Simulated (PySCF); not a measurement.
Gas-phase reaction: 2 CH₃SiH + SiH₃ = c-Si₃H₆ + C₂H₅

Energies from PySCF, thermal terms from the rigid-rotor harmonic-oscillator model, ideal gas at 1 bar. † marks an energy on the PBE0/def2-TZVP geometry and frequencies; other levels use their own. MP2 and CCSD(T) freeze the core. 6-31G* has spherical d functions here. Open shells (unrestricted): SiH₃ (multiplicity 2), C₂H₅ (multiplicity 2); the rest are closed-shell singlets. B3LYP is the form with VWN-RPA correlation. CH₃SiH, c-Si₃H₆: computed as isolated molecules; such fragments, hydroxides, amides, oligomers or adducts are transient or little studied in the gas. MP2 isn't extrapolated to the basis-set limit. CCSD(T) isn't extrapolated to the basis-set limit.

MP2/def2-TZVPP† gives ΔH°(298 K) = -235 kJ.

Task: What do HF/6-31G*, B3LYP/6-31G*, CCSD(T)/def2-SVP† give?

Result: HF/6-31G*: -203 kJ; B3LYP/6-31G*: -220 kJ; CCSD(T)/def2-SVP†: -215 kJ. For scale, ΔH°(298 K) is -235 kJ at this level, -218 kJ at ωB97M-V/def2-TZVP†, and runs from -294 to -68 kJ over the 20 levels computed.
